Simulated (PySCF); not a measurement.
PySCF input for Mg(SeH)(OSiH3) (H₄MgOSeSi), SMILES [SiH3][O][Mg][SeH], PBE-D3(BJ)/def2-SVP. The structure is a stationary point at PBE-D3(BJ)/def2-SVP. The structure was generated by enumeration; whether it is a known compound was not checked. One conformer was computed; it need not be the lowest.

```python
import numpy as np
from pyscf import gto, scf, dft, df
from pyscf.hessian import thermo

mol = gto.M(
    atom='''
    Mg    0.08677010   -0.07973112   -0.07704943
    Se   -1.42908567    1.37388314    1.14964045
    H    -1.23345308    0.51244348    2.34771361
    O     1.21204864   -1.14889643   -1.00665138
    Si    2.23892117   -2.12382539   -1.85939528
    H     1.48013969   -3.03831217   -2.79218067
    H     3.06111035   -2.99350826   -0.93750695
    H     3.19858916   -1.31114914   -2.69646311
    ''',
    basis='def2-SVP',
    charge=0,
    spin=0,
    max_memory=1600,
    verbose=3,
)
mf = dft.RKS(mol, xc='pbe').density_fit(auxbasis='def2-universal-jkfit')
mf.disp = 'd3bj'
mf.grids.level = 3
mf.conv_tol = 1e-11
mf.max_cycle = 100
mf.kernel()

# [left out here: the lines that compute and print the analytic Hessian (its translational invariance restored by hand, since the grid's response is missing), thermochemistry and intensities]
```

Log of the run:

```
converged SCF energy = -2967.64489567345

WARN: DFTD3 does not support analytical Hessian, using finite difference


WARN: Mole.unit (angstrom) is changed to Bohr

Mode                                 0                   1                   2
Irrep
Freq [cm^-1]                      -23.1768             47.8960             48.1143
Reduced mass [au]                   1.0181              5.8044              5.8372
Force const [Dyne/A]               -0.0003              0.0078              0.0080
Char temp [K]                     -33.3463             68.9117             69.2258
Normal mode                   x     y     z       x     y     z       x     y     z
       0  Mg                -0.00 -0.00 -0.00   -0.06  0.01 -0.09    0.06  0.09 -0.03
       1  Se                 0.01  0.01  0.00    0.02 -0.00  0.02   -0.02 -0.02  0.01
       2   H                -0.65 -0.48 -0.24    0.07 -0.04 -0.01    0.01 -0.06 -0.03
       3   O                 0.00  0.00 -0.00   -0.09  0.01 -0.12    0.08  0.12 -0.04
       4  Si                 0.00  0.00  0.00    0.05 -0.01  0.06   -0.04 -0.06  0.02
       5   H                -0.02 -0.21  0.22    0.18 -0.11  0.05   -0.16 -0.05  0.10
       6   H                 0.21  0.21  0.01   -0.02  0.09  0.22   -0.13 -0.09  0.08
       7   H                -0.19 -0.00 -0.23    0.10 -0.03  0.11    0.04 -0.23 -0.05
Mode                                 3                   4                   5
Irrep
Freq [cm^-1]                      127.0147            135.3930            220.6174
Reduced mass [au]                   9.2245             12.3728             14.0209
Force const [Dyne/A]                0.0877              0.1336              0.4021
Char temp [K]                     182.7459            194.8004            317.4193
Normal mode                   x     y     z       x     y     z       x     y     z
       0  Mg                 0.02 -0.08  0.12    0.12  0.09  0.04    0.03 -0.03 -0.02
       1  Se                -0.00  0.01 -0.01   -0.01 -0.01 -0.00   -0.05  0.04  0.04
       2   H                -0.10  0.10  0.07   -0.02 -0.02 -0.01   -0.05  0.05  0.04
       3   O                -0.02  0.09 -0.13   -0.12 -0.09 -0.04    0.06 -0.05 -0.05
       4  Si                 0.00 -0.00  0.00    0.00  0.00  0.00    0.07 -0.06 -0.06
       5   H                 0.03 -0.05  0.03    0.12 -0.04 -0.05    0.07 -0.06 -0.06
       6   H                -0.07  0.04  0.11    0.02  0.05  0.03    0.07 -0.07 -0.06
       7   H                 0.07 -0.09 -0.00   -0.01  0.08  0.06    0.07 -0.07 -0.06
Mode                                 6                   7                   8
Irrep
Freq [cm^-1]                      492.6975            564.3740            705.9864
Reduced mass [au]                   1.0599             12.6823              1.1982
Force const [Dyne/A]                0.1516              2.3800              0.3519
Char temp [K]                     708.8821            812.0085           1015.7572
Normal mode                   x     y     z       x     y     z       x     y     z
       0  Mg                -0.00 -0.01  0.03   -0.11  0.10  0.09   -0.00 -0.00 -0.00
       1  Se                -0.01  0.01 -0.00    0.01 -0.01 -0.01    0.00 -0.00 -0.00
       2   H                 0.60 -0.57 -0.50   -0.02  0.02  0.02   -0.00 -0.00  0.00
       3   O                -0.00  0.00 -0.01   -0.00  0.00  0.00   -0.05 -0.04 -0.02
       4  Si                 0.00 -0.00 -0.00    0.06 -0.05 -0.05    0.04  0.03  0.01
       5   H                 0.01 -0.01 -0.00    0.08 -0.06 -0.06   -0.58  0.27  0.28
       6   H                 0.00 -0.00  0.00    0.07 -0.06 -0.07   -0.03 -0.19 -0.13
       7   H                 0.01 -0.01 -0.00    0.07 -0.08 -0.06    0.17 -0.42 -0.28
Mode                                 9                  10                  11
Irrep
Freq [cm^-1]                      706.3568            920.5389            920.8105
Reduced mass [au]                   1.1992              1.0498              1.0497
Force const [Dyne/A]                0.3525              0.5241              0.5244
Char temp [K]                    1016.2901           1324.4506           1324.8413
Normal mode                   x     y     z       x     y     z       x     y     z
       0  Mg                -0.00 -0.00  0.00   -0.00 -0.00 -0.00    0.00  0.00 -0.00
       1  Se                 0.00 -0.00  0.00    0.00 -0.00  0.00   -0.00 -0.00  0.00
       2   H                -0.00  0.00  0.00   -0.00  0.00  0.00   -0.00  0.00  0.00
       3   O                 0.01 -0.04  0.06    0.00  0.00  0.00   -0.00 -0.00  0.00
       4  Si                -0.01  0.03 -0.05   -0.03 -0.01 -0.03    0.01  0.03 -0.02
       5   H                 0.16 -0.20  0.04   -0.21 -0.09  0.24    0.03 -0.52  0.50
       6   H                -0.37  0.29  0.52    0.43  0.29 -0.13   -0.34 -0.47 -0.15
       7   H                 0.31 -0.40 -0.10    0.50 -0.03  0.56    0.00  0.20  0.18
Mode                                12                  13                  14
Irrep
Freq [cm^-1]                      970.2866           1047.2674           2127.7702
Reduced mass [au]                   1.1195             13.5670              1.0508
Force const [Dyne/A]                0.6210              8.7670              2.8031
Char temp [K]                    1396.0264           1506.7846           3061.3875
Normal mode                   x     y     z       x     y     z       x     y     z
       0  Mg                -0.00  0.00  0.00   -0.03  0.03  0.03    0.00 -0.00  0.00
       1  Se                 0.00 -0.00 -0.00    0.00 -0.00 -0.00   -0.00  0.00 -0.00
       2   H                 0.00 -0.00 -0.00   -0.00  0.00  0.00    0.00 -0.00  0.00
       3   O                -0.00  0.00  0.00    0.14 -0.13 -0.11   -0.00  0.00 -0.00
       4  Si                 0.04 -0.04 -0.03   -0.05  0.04  0.04    0.02 -0.01  0.03
       5   H                -0.48  0.21  0.16   -0.06  0.04  0.03   -0.26 -0.32 -0.31
       6   H                -0.24  0.21  0.44   -0.04  0.04  0.05   -0.42  0.46 -0.48
       7   H                -0.22  0.47  0.18   -0.04  0.05  0.03    0.17  0.13 -0.12
Mode                                15                  16                  17
Irrep
Freq [cm^-1]                     2128.0260           2134.2358           2341.1575
Reduced mass [au]                   1.0509              1.0199              1.0204
Force const [Dyne/A]                2.8039              2.7372              3.2952
Char temp [K]                    3061.7557           3070.6902           3368.4044
Normal mode                   x     y     z       x     y     z       x     y     z
       0  Mg                -0.00 -0.00  0.00   -0.00  0.00  0.00   -0.00  0.00 -0.00
       1  Se                 0.00  0.00 -0.00    0.00 -0.00 -0.00   -0.00  0.01 -0.01
       2   H                 0.00 -0.00  0.00   -0.00  0.00 -0.00    0.12 -0.56  0.81
       3   O                 0.00  0.00 -0.00    0.00 -0.00 -0.00   -0.00  0.00  0.00
       4  Si                -0.02 -0.03  0.00    0.01 -0.01 -0.01    0.00 -0.00 -0.00
       5   H                 0.30  0.35  0.38    0.29  0.35  0.35    0.00  0.00  0.00
       6   H                -0.10  0.08 -0.10   -0.30  0.32 -0.35   -0.00  0.00 -0.00
       7   H                 0.47  0.41 -0.42   -0.37 -0.32  0.32   -0.00 -0.00  0.00
temperature 298.1500 [K]
pressure 101325.00 [Pa]
Rotational constants [GHz] 61.65362 0.56606 0.56467
Symmetry number 1
Zero-point energy (ZPE) 0.03563 [Eh]   93539.261 [J/mol]
                           tot       elec      trans        rot        vib
Entropy [J/mol/K]       368.135      0.000    171.352    113.770     83.013
Cv [J/mol/K]             89.079      0.000     12.472     12.472     64.135
Cp [J/mol/K]             97.393      0.000     20.786     12.472     64.135
Internal energy [J/mol]                      3718.434   3718.434 104997.144
Internal energy [Eh]   -2967.60207  -2967.64490
Enthalpy [J/mol]                             6197.391   3718.434 104997.144
Enthalpy [Eh]          -2967.60113
Gibbs free energy [J/mol]                  -44891.242 -30201.990  80246.802
Gibbs free energy [Eh] -2967.64293
mode   freq/cm-1   IR/(km/mol)
   1      -23.18         3.101
   2       47.90         1.102
   3       48.11         0.963
   4      127.01        42.092
   5      135.39        40.524
   6      220.62         1.230
   7      492.70         2.224
   8      564.37        32.634
   9      705.99        50.913
  10      706.36        51.185
  11      920.54        72.248
  12      920.81        72.445
  13      970.29       374.796
  14     1047.27       466.043
  15     2127.77       179.035
  16     2128.03       178.346
  17     2134.24       129.396
  18     2341.16        12.663
max |gradient| / (hartree/bohr): 8.721144546265532e-05
APT charges: [ 1.098  -0.3767 -0.0148 -1.2618  1.4761 -0.307  -0.3067 -0.3071]
```

The run converged. The end point has an imaginary mode, so it is no minimum.

Cost: about 50 core-seconds (a rough figure).
